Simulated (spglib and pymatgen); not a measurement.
**Tb₂B₄C in Immm**

Space group Immm (No. 71); a = 3.2830 Å, b = 6.5860 Å, c = 7.6120 Å, α = 90.00°, β = 90.00°, γ = 90.00°

```json
[
 {"atom": "Tb", "site": "4j", "symmetry": "mm2", "x": "0.5000", "y": "0.0000", "z": "0.2337"},
 {"atom": "B", "site": "4h", "symmetry": "m2m", "x": "0.0000", "y": "0.1341", "z": "0.5000"},
 {"atom": "B", "site": "4g", "symmetry": "m2m", "x": "0.0000", "y": "0.2264", "z": "0.0000"},
 {"atom": "C", "site": "2a", "symmetry": "mmm", "x": "0.0000", "y": "0.0000", "z": "0.0000"}
]
```

All B atoms are moved by 0.15 Å along [111], the rest is kept.

Q: Which space group has the crystal after this change?

A: Triclinic, point group 1 (order 1, from 8), Pearson symbol aP7. Sites in one of the equivalent settings:

Space group P1 (No. 1); a = 3.2830 Å, b = c = 5.2938 Å, α = 76.93°, β = γ = 71.94°

```json
[
 {"atom": "Tb", "site": "1a", "symmetry": "1", "x": "0.2663", "y": "0.2337", "z": "0.2337"},
 {"atom": "Tb", "site": "1a", "symmetry": "1", "x": "0.7337", "y": "0.7663", "z": "0.7663"},
 {"atom": "B", "site": "1a", "symmetry": "1", "x": "0.5000", "y": "0.6625", "z": "0.3659"},
 {"atom": "B", "site": "1a", "symmetry": "1", "x": "0.5000", "y": "0.3942", "z": "0.6341"},
 {"atom": "B", "site": "1a", "symmetry": "1", "x": "0.0000", "y": "0.2547", "z": "0.7736"},
 {"atom": "B", "site": "1a", "symmetry": "1", "x": "0.0000", "y": "0.8020", "z": "0.2264"},
 {"atom": "C", "site": "1a", "symmetry": "1", "x": "0.0000", "y": "0.0000", "z": "0.0000"}
]
```

The structure is the DFT-relaxed one (GGA, GGA+U or r2SCAN) of Materials Project entry mp-1025379. (spglib and pymatgen; tolerance 0.01 Å.)
